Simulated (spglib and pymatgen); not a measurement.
## PrCuGe2 in Cmcm

Space group Cmcm (No. 63); a = 4.3008 Å, b = 17.2615 Å, c = 4.2070 Å, α = 90.00°, β = 90.00°, γ = 90.00°

| atom | site | symmetry | x | y | z |
|---|---|---|---|---|---|
| Pr | 4c | m2m | 0.0000 | 0.1045 | 0.7500 |
| Cu | 4c | m2m | 0.0000 | 0.6764 | 0.2500 |
| Ge | 4c | m2m | 0.0000 | 0.2491 | 0.2500 |
| Ge | 4c | m2m | 0.0000 | 0.5390 | 0.2500 |

Q: List all atoms of the conventional cell.

A: 16 atoms, in fractional coordinates:

```
atom       x       y       z
----  ------  ------  ------
Pr    0.0000  0.1045  0.7500
Pr    0.0000  0.8955  0.2500
Pr    0.5000  0.3955  0.2500
Pr    0.5000  0.6045  0.7500
Cu    0.0000  0.3236  0.7500
Cu    0.0000  0.6764  0.2500
Cu    0.5000  0.1764  0.2500
Cu    0.5000  0.8236  0.7500
Ge    0.0000  0.2491  0.2500
Ge    0.0000  0.7509  0.7500
Ge    0.5000  0.2509  0.7500
Ge    0.5000  0.7491  0.2500
Ge    0.0000  0.4610  0.7500
Ge    0.0000  0.5390  0.2500
Ge    0.5000  0.0390  0.2500
Ge    0.5000  0.9610  0.7500
```

Coordinates from mp-978092 of the Materials Project (computed, not measured). Analysis: spglib and pymatgen, 0.01 Å.
